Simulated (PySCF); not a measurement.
Gas-phase reaction: 4 InH₃ + O₂ → 2 In₂O + 6 H₂

Method: PySCF energies plus ideal-gas RRHO corrections (1 bar). † marks an energy on the PBE0/def2-TZVP geometry and frequencies; other levels use their own. MP2 and CCSD(T) freeze the core. Open shells (unrestricted): O₂ (multiplicity 3); the rest are closed-shell singlets. B3LYP is the form with VWN-RPA correlation. In: scalar-relativistic def2 core potential, no spin-orbit coupling. InH₃: computed as isolated molecules; such fragments, hydroxides, amides, oligomers or adducts are transient or little studied in the gas. MP2 isn't extrapolated to the basis-set limit. CCSD(T) isn't extrapolated to the basis-set limit.

```json
[
 {"level": "B3LYP/def2-TZVP†", "ΔH°(298 K), kJ": "[?]"},
 {"level": "BLYP/def2-TZVP†", "ΔH°(298 K), kJ": "[?]"},
 {"level": "CCSD(T)/def2-SVP†", "ΔH°(298 K), kJ": "-779"},
 {"level": "MP2/def2-SVP†", "ΔH°(298 K), kJ": "-812"},
 {"level": "PBE/def2-SVP", "ΔH°(298 K), kJ": "-789"},
 {"level": "PBE0/def2-QZVP†", "ΔH°(298 K), kJ": "[?]"},
 {"level": "ωB97M-V/def2-TZVP†", "ΔH°(298 K), kJ": "-779"},
 {"level": "ωB97X-V/def2-TZVP†", "ΔH°(298 K), kJ": "[?]"}
]
```

### Question
What belongs in the gaps?

### Answer

- B3LYP/def2-TZVP†, ΔH°(298 K), kJ: -879
- BLYP/def2-TZVP†, ΔH°(298 K), kJ: -949
- PBE0/def2-QZVP†, ΔH°(298 K), kJ: -770
- ωB97X-V/def2-TZVP†, ΔH°(298 K), kJ: -735
